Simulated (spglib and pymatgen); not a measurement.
```yaml
crystal:
  lattice:
    - [0.00000, 3.69455, 3.69455]
    - [3.69455, 0.00000, 3.69455]
    - [3.69455, 3.69455, 0.00000]
  atoms:
    - { symbol: Nd, position: [0.00000, 0.00000, 0.00000] }
    - { symbol: Mg, position: [0.75000, 0.75000, 0.75000] }
    - { symbol: Mg, position: [0.25000, 0.25000, 0.25000] }
    - { symbol: Mg, position: [0.50000, 0.50000, 0.50000] }
```

**Question.** Convert this structure to an XYZ file.

**Answer.** 
```xyz
4
Lattice="0.0000 3.6946 3.6946 3.6946 0.0000 3.6946 3.6946 3.6946 0.0000" Properties=species:S:1:pos:R:3 pbc="T T T"
Nd     0.0000     0.0000     0.0000
Mg     5.5418     5.5418     5.5418
Mg     1.8473     1.8473     1.8473
Mg     3.6946     3.6946     3.6946
```

Structure: Materials Project mp-1787, relaxed with DFT. By spglib and pymatgen, symprec 0.01 Å.
